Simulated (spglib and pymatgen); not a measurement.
Space group P4/nmm, origin choice 1 (No. 129); a = b = 4.819 Å, c = 10.840 Å, α = β = γ = 90.00°

| atom | site | symmetry | x | y | z |
|---|---|---|---|---|---|
| Eu | 2c | 4mm | 0.0000 | 0.5000 | 0.2331 |
| Bi | 2b | -4m2 | 0.5000 | 0.5000 | 0.5000 |
| Bi | 2c | 4mm | 0.5000 | 0.0000 | 0.1250 |
| Pd | 2a | -4m2 | 0.0000 | 0.0000 | 0.0000 |
| Pd | 2c | 4mm | 0.5000 | 0.0000 | 0.3708 |

The cell is strained by +2 % along [111]; perpendicular directions and fractional coordinates are kept.

Which space group has the crystal after this change?

Monoclinic, point group 2/m (order 4, from 16), Pearson symbol mS20. (No energy is implied.) Sites in one of the equivalent settings:

Space group C2/m (No. 12); a = 6.854 Å, b = 6.815 Å, c = 10.996 Å, α = 90.00°, β = 91.02°, γ = 90.00°

```json
[
 {"atom": "Eu", "site": "4i", "symmetry": "m", "x": "0.2500", "y": "0.5000", "z": "0.2331"},
 {"atom": "Bi", "site": "4h", "symmetry": "2", "x": "0.5000", "y": "0.2500", "z": "0.5000"},
 {"atom": "Bi", "site": "4i", "symmetry": "m", "x": "0.2500", "y": "0.0000", "z": "0.1250"},
 {"atom": "Pd", "site": "4g", "symmetry": "2", "x": "0.0000", "y": "0.2500", "z": "0.0000"},
 {"atom": "Pd", "site": "4i", "symmetry": "m", "x": "0.2500", "y": "0.0000", "z": "0.3708"}
]
```

Structure: Materials Project mp-1080767, relaxed with DFT. Worked out with spglib and pymatgen to 0.01 Å.
